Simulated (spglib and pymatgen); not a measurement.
```cif
data_Ir2Li2O12Sm4
_chemical_formula_sum 'Li2 Sm4 Ir2 O12'
_space_group_name_H-M_alt 'P21/c'
_space_group_IT_number 14
_space_group_name_Hall '-P 2ybc'
_cell_length_a 5.34005
_cell_length_b 5.72817
_cell_length_c 9.22406
_cell_angle_alpha 90.000
_cell_angle_beta 123.437
_cell_angle_gamma 90.000
loop_
_atom_site_label
_atom_site_type_symbol
_atom_site_symmetry_multiplicity
_atom_site_Wyckoff_symbol
_atom_site_fract_x
_atom_site_fract_y
_atom_site_fract_z
_atom_site_occupancy
Li1 Li 2 a 0.00000 0.00000 0.00000 1
Sm1 Sm 4 e 0.22694 0.57599 0.24531 1
Ir1 Ir 2 d 0.50000 0.00000 0.50000 1
O1 O 4 e 0.27403 0.28818 0.44747 1
O2 O 4 e 0.64874 0.46792 0.25071 1
O3 O 4 e 0.85754 0.31267 0.05193 1
```

List the strongest reflections for Ag Kα radiation (λ = 0.560885 Å).

Simulated powder pattern, Ag Kα, λ = 0.560885 Å (kinematic, ideal powder, no thermal factors, no anomalous dispersion; the 30 strongest lines at most, above 1 %, up to 2θ = 30°):

| 2θ (°) | I/Imax (%) | hkl |
|---|---|---|
| 7.00 | 72 | (011) |
| 7.22 | 18 | (100) |
| 7.45 | 37 | (-1 0 2) |
| 9.15 | 18 | (110) |
| 9.33 | 17 | (-1 1 2) |
| 11.24 | 36 | (020) |
| 11.60 | 100 | (111) |
| 11.89 | 99 | (-1 1 3) |
| 11.99 | 25 | (021) |
| 12.06 | 52 | (-2 0 2) |
| 13.37 | 14 | (120) |
| 13.84 | 29 | (-2 1 1) |
| 14.11 | 11 | (-1 0 4) |
| 16.52 | 37 | (-2 2 2) |
| 16.76 | 31 | (004) |
| 16.88 | 14 | (023) |
| 16.94 | 12 | (-2 2 1) |
| 17.14 | 12 | (-2 2 3) |
| 17.79 | 11 | (122) |
| 18.39 | 17 | (130) |
| 18.48 | 16 | (-1 3 2)+(-3 0 2) |
| 20.22 | 19 | (024) |
| 20.37 | 14 | (202) |
| 20.54 | 26 | (-3 1 1) |
| 21.03 | 39 | (-3 1 5)+(-2 0 6) |
| 23.32 | 12 | (222) |
| 23.91 | 11 | (-2 2 6) |
| 24.59 | 12 | (213)+(-2 3 5) |
| 26.41 | 11 | (115) |
| 26.80 | 11 | (-1 1 7) |

The structure is the DFT-relaxed one (GGA, GGA+U or r2SCAN) of Materials Project entry mp-11904. By spglib and pymatgen, symprec 0.01 Å.
